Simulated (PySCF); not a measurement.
Gas-phase reaction: 3 SiHF + 3 H → 2 SiH3 + SiF3

Energies from PySCF, thermal terms from the rigid-rotor harmonic-oscillator model, ideal gas at 1 bar. † marks an energy on the PBE0/def2-TZVP geometry and frequencies; other levels use their own. 6-31G* has spherical d functions here. Open shells (unrestricted): H (multiplicity 2), SiH3 (multiplicity 2), SiF3 (multiplicity 2); the rest are closed-shell singlets. SiHF: computed as isolated molecules; such fragments, hydroxides, amides, oligomers or adducts are transient or little studied in the gas.

LDA/def2-TZVP† gives ΔH°(298 K) = -862 kJ.

Task: What do HF/6-31G*, M06-2X/def2-TZVP†, HF/def2-TZVP† give?

Result: HF/6-31G*: -736 kJ; M06-2X/def2-TZVP†: -804 kJ; HF/def2-TZVP†: -764 kJ. For scale, ΔH°(298 K) is -862 kJ at this level, -753 kJ at ωB97M-V/def2-TZVP†, and runs from -880 to -736 kJ over the 20 levels computed.
